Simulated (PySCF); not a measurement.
Gas-phase reaction: 3 SiOF2 = Si3O3 + 6 F

Energies from PySCF, thermal terms from the rigid-rotor harmonic-oscillator model, ideal gas at 1 bar. † marks an energy on the PBE0/def2-TZVP geometry and frequencies; other levels use their own. 6-31G* has spherical d functions here. Open shells (unrestricted): F (multiplicity 2, electronic degeneracy 6); the rest are closed-shell singlets. Spin-orbit splitting is ignored; it lowers the true energy and changes the entropy of F. B3LYP is the form with VWN-RPA correlation. SiOF2, Si3O3: computed as isolated molecules; such fragments, hydroxides, amides, oligomers or adducts are transient or little studied in the gas. The harmonic model lacks anharmonicity and excited electronic states, which grow with temperature; levels with a mode under 35 cm⁻¹ are left out. Soft modes under 120 cm⁻¹ make the harmonic entropy rough for Si3O3.

ΔH° and ΔS° at 298 K: B3LYP/6-31G* 2291 kJ, 459 J/K; B3LYP/def2-TZVP† 2347 kJ, 462 J/K; HF/6-31G* 1491 kJ, 461 J/K; HF/def2-TZVP† 1587 kJ, 462 J/K; PBE/def2-TZVP† 2477 kJ, 462 J/K.

### Question
With the heat capacities included, give log10 K (1 bar) at 500, 600, 800, 1200, 1600 K from B3LYP/6-31G*, B3LYP/def2-TZVP†, HF/6-31G*, HF/def2-TZVP†, PBE/def2-TZVP†.

### Answer
```csv
T (K),B3LYP/6-31G*,B3LYP/def2-TZVP†,HF/6-31G*,HF/def2-TZVP†,PBE/def2-TZVP†
500,-215.1,-220.8,-131.5,-141.4,-234.4
600,-175.0,-179.8,-105.3,-113.6,-191.1
800,-124.9,-128.4,-72.5,-78.8,-136.9
1200,-74.6,-76.9,-39.6,-43.8,-82.5
1600,-49.4,-51.1,-23.1,-26.3,-55.3
```
